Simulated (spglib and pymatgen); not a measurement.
CrCoSi in Pnma

Space group Pnma (No. 62); a = 5.756 Å, b = 3.601 Å, c = 6.717 Å, α = 90.00°, β = 90.00°, γ = 90.00°

| atom | site | symmetry | x | y | z |
|---|---|---|---|---|---|
| Cr | 4c | .m. | 0.0261 | 0.2500 | 0.6784 |
| Co | 4c | .m. | 0.1455 | 0.2500 | 0.0577 |
| Si | 4c | .m. | 0.2606 | 0.2500 | 0.3752 |

Question: Generate every atomic position in the conventional cell.

Answer: 12 atoms, in fractional coordinates:

```
atom       x       y       z
----  ------  ------  ------
Cr    0.0261  0.2500  0.6784
Cr    0.4739  0.7500  0.1784
Cr    0.5261  0.2500  0.8216
Cr    0.9739  0.7500  0.3216
Co    0.1455  0.2500  0.0577
Co    0.3545  0.7500  0.5577
Co    0.6455  0.2500  0.4423
Co    0.8545  0.7500  0.9423
Si    0.2394  0.7500  0.8752
Si    0.2606  0.2500  0.3752
Si    0.7394  0.7500  0.6248
Si    0.7606  0.2500  0.1248
```

Structure: Materials Project mp-1095673, relaxed with DFT. (spglib and pymatgen; tolerance 0.01 Å.)
